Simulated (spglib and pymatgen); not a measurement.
## Zr5InPb3 in P6₃/mcm

Space group P6₃/mcm (No. 193); a = 8.898 Å, b = 8.898 Å, c = 6.030 Å, α = 90.00°, β = 90.00°, γ = 120.00°

```
atom  site  symmetry       x       y       z
----  ----  --------  ------  ------  ------
Zr      4d       3.2  0.3333  0.6667  0.0000
Zr      6g       m2m  0.2780  0.2780  0.2500
In      2b      -3.m  0.0000  0.0000  0.0000
Pb      6g       m2m  0.6168  0.6168  0.2500
```

How many optical modes are there at Γ, of which symmetry, and which show in IR and Raman spectra?

Point group 6/mmm, 18 atoms in the primitive cell, 54 modes. Γ = 2A1g + 3A2g + B1g + 2B2g + 3E1g + 5E2g + 4A2u + 4B1u + 2B2u + 6E1u + 4E2u. Acoustic: A2u + E1u. IR active: 3A2u + 5E1u. Raman active: 2A1g + 3E1g + 5E2g. Silent: 3A2g + B1g + 2B2g + 4B1u + 2B2u + 4E2u. (Labels as in phonopy's character tables, standard setting.)

State what symmetry allows for the dielectric, piezoelectric and elastic tensors.


| Item | Result |
|---|---|
| Point group | 6/mmm |
| Centre of inversion | yes |
| Chiral (Sohncke) group | no |
| Spontaneous polarisation | forbidden |
| Dielectric tensor | 2 independent; non-zero ε11, ε22, ε33 |
| Piezoelectric tensor | all zero |
| Elastic tensor | 5 independent; non-zero C11, C12, C13, C22, C23, C33, C44, C55, C66 |

(Cartesian frame: a along x, b in the xy plane; Voigt indices.)

Coordinates from mp-1190391 of the Materials Project (computed, not measured). Analysis: spglib and pymatgen, 0.01 Å.
